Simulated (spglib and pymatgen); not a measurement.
Data:

```cif
data_Cl2Dy2O2
_chemical_formula_sum 'Dy2 Cl2 O2'
_space_group_name_H-M_alt 'P 1'
_space_group_IT_number 1
_cell_length_a 9.70552
_cell_length_b 9.70552
_cell_length_c 9.70552
_cell_angle_alpha 22.514
_cell_angle_beta 22.514
_cell_angle_gamma 22.514
loop_
_space_group_symop_operation_xyz
  'x, y, z'
loop_
_atom_site_label
_atom_site_type_symbol
_atom_site_fract_x
_atom_site_fract_y
_atom_site_fract_z
_atom_site_occupancy
Dy1 Dy 0.21678 0.21678 0.21678 1
Dy2 Dy 0.78322 0.78322 0.78322 1
Cl1 Cl 0.38895 0.38895 0.38895 1
Cl2 Cl 0.61105 0.61105 0.61105 1
O1 O 0.13692 0.13692 0.13692 1
O2 O 0.86308 0.86308 0.86308 1
```

Problem. What is the symmetry of this crystal? Give space group, standard cell and sites.

Solution. Trigonal, point group -3m, Pearson symbol hR6; the primitive cell holds 6 atoms. Sites, in one of the equivalent choices of origin:

Space group R-3m, hexagonal axes (No. 166); a = 3.789 Å, b = 3.789 Å, c = 28.367 Å, α = 90.00°, β = 90.00°, γ = 120.00°

```tsv
atom	site	symmetry	x	y	z
Dy	6c	3m	0.0000	0.0000	0.2168
Cl	6c	3m	0.0000	0.0000	0.3890
O	6c	3m	0.0000	0.0000	0.1369
```

Structure: Materials Project mp-1178362, relaxed with DFT. Worked out with spglib and pymatgen to 0.01 Å.
